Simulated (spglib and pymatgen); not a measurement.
Space group I4/mcm (No. 140); a = 10.577 Å, b = 10.577 Å, c = 5.250 Å, α = 90.00°, β = 90.00°, γ = 90.00°

| atom | site | symmetry | x | y | z |
|---|---|---|---|---|---|
| Ti | 16k | m.. | 0.2166 | 0.0756 | 0.0000 |
| Ti | 4a | 422 | 0.0000 | 0.0000 | 0.2500 |
| Ti | 4b | -42m | 0.0000 | 0.5000 | 0.2500 |
| Sb | 8h | m.2m | 0.1628 | 0.3372 | 0.0000 |

**Question.** Describe the stacking of atomic layers parallel to (001) and the surface mesh of an ideal cut.

**Answer.** Surface mesh 10.577 Å × 10.577 Å, angle 90.0°, area 111.87 Å². The stacking repeats (up to a lateral shift) every 2.625 Å. Layers (atoms within 0.1 Å grouped), per mesh:

| layer | height (Å) | atoms | gap to next (Å) |
|---|---|---|---|
| 1 | 0.00 | Ti4 | 1.31 |
| 2 | 1.31 | Sb4 Ti8 | 1.31 |

Coordinates from mp-569837 of the Materials Project (computed, not measured). By spglib and pymatgen, symprec 0.01 Å.
